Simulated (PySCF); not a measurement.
C₃H₁₀BeGe, SMILES C[CH](C)[Be][GeH3] (GFN2-xTB optimised geometry):

```
15

Be    -0.240    -0.241     0.000
C     -1.907     0.076     0.000
C     -2.314     1.091     1.074
C     -1.870    -1.331     0.609
H     -2.664     0.106    -0.781
H     -3.300     0.855     1.482
H     -1.606     1.100     1.903
H     -2.352     2.095     0.657
H     -2.132    -2.095    -0.119
H     -2.521    -1.432     1.476
H     -0.844    -1.574     0.975
Ge     1.916    -0.241     0.000
H      2.616     0.910    -0.654
H      2.676    -0.240     1.300
H      2.664    -1.358    -0.676
```

Calculation: PySCF 2.14.0 with PBE0/def2-TZVP.

**Question.** What are the frontier orbital energies and the dipole moment?

**Answer.** HOMO-2 -8.82 eV, HOMO-1 -8.18 eV, HOMO -7.09 eV, LUMO -1.04 eV, LUMO+1 -0.20 eV; dipole moment 2.95 D.

On the same geometry PySCF 2.14.0 with PBE/def2-TZVP gives HOMO-2 -7.56 eV, HOMO-1 -7.02 eV, HOMO -5.87 eV, LUMO -1.83 eV, LUMO+1 -0.98 eV; dipole moment 2.90 D.

Meta-Löwdin charges at PBE0/def2-TZVP: Be1 1.14, C2 -0.65, C3 -0.34, C4 -0.39, H5 0.12, H6 0.10, H7 0.10, H8 0.12, H9 0.13, H10 0.13, H11 0.05, Ge12 -0.38, H13 -0.04, H14 -0.04, H15 -0.04.
